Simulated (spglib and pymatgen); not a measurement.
Film: TeO2, P4₃2₁2 (No. 96), a = b = 4.8259 Å, c = 7.6541 Å, α = β = γ = 90.00°.

Substrate: Si, Fd-3m, origin choice 1 (No. 227), a = b = c = 5.4437 Å, α = β = γ = 90.00°; face (110).

Question: Find a small coincidence cell for low-index faces of TeO2 on Si (110), and its misfit.

Answer: This is not unique; one that fits is lattice matching after Zur and McGill, cells up to 250 Å², about 3 % in length and 1 % in angle, strain as put on the film; geometry alone, chemistry at the interface ignored.

```json
[
 {"film face": "(001)", "film meshes": "none", "substrate meshes": "–", "area (Å²)": "–", "side 1 (Å)": "–", "side 2 (Å)": "–", "angle (°)": "–", "strain 1 (%)": "–", "strain 2 (%)": "–"},
 {"film face": "(100)", "film meshes": "none", "substrate meshes": "–", "area (Å²)": "–", "side 1 (Å)": "–", "side 2 (Å)": "–", "angle (°)": "–", "strain 1 (%)": "–", "strain 2 (%)": "–"},
 {"film face": "(110)", "film meshes": "4", "substrate meshes": "10", "area (Å²)": "209.5", "side 1 (Å)": "7.70", "side 2 (Å)": "27.22", "angle (°)": "90.0", "strain 1 (%)": "+0.6", "strain 2 (%)": "-0.3"},
 {"film face": "(101)", "film meshes": "none", "substrate meshes": "–", "area (Å²)": "–", "side 1 (Å)": "–", "side 2 (Å)": "–", "angle (°)": "–", "strain 1 (%)": "–", "strain 2 (%)": "–"}
]
```

Si: Coordinates from mp-149 of the Materials Project (computed, not measured).

Coordinates from mp-2739 of the Materials Project (computed, not measured). By spglib and pymatgen, symprec 0.01 Å.
